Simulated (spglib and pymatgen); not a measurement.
## ScTlS2 structure problem

A powder of ScTlS$_{2}$ is hexagonal.

Simulated powder pattern, Cu Kα, λ = 1.54184 Å (kinematic, ideal powder, no thermal factors, no anomalous dispersion; the 18 strongest lines at most, above 1 %, up to 2θ = 90°):

| 2θ (°) | I/Imax (%) |
|---|---|
| 11.84 | 49 |
| 23.81 | 26 |
| 27.15 | 12 |
| 27.81 | 56 |
| 29.71 | 43 |
| 32.65 | 100 |
| 36.05 | 11 |
| 40.81 | 28 |
| 45.71 | 22 |
| 47.98 | 31 |
| 49.60 | 11 |
| 51.01 | 9.3 |
| 54.24 | 18 |
| 59.24 | 18 |
| 61.45 | 15 |
| 62.68 | 14 |
| 70.79 | 13 |
| 79.58 | 16 |

Task: Assign Miller indices and find the cell.

Result: Centring P, a = b = 3.7925 Å, c = 14.9494 Å, α = β = 90.00°, γ = 120.00°. Lines: 11.84° (0002), 23.81° (0004), 27.15° (1 0 -1 0), 27.81° (1 0 -1 1), 29.71° (1 0 -1 2), 32.65° (1 0 -1 3), 36.05° (0006), 40.81° (1 0 -1 5), 45.71° (1 0 -1 6), 47.98° (1 1 -2 0), 49.60° (1 1 -2 2), 51.01° (1 0 -1 7), 54.24° (1 1 -2 4), 59.24° (2 0 -2 3), 61.45° (1 1 -2 6), 62.68° (1 0 -1 9), 70.79° (1 1 -2 8), 79.58° (2 1 -3 3). The structure behind the pattern has space group P6₃/mmc (No. 194); the lines alone need not fix it.

Coordinates from mp-13312 of the Materials Project (computed, not measured). By spglib and pymatgen, symprec 0.01 Å.
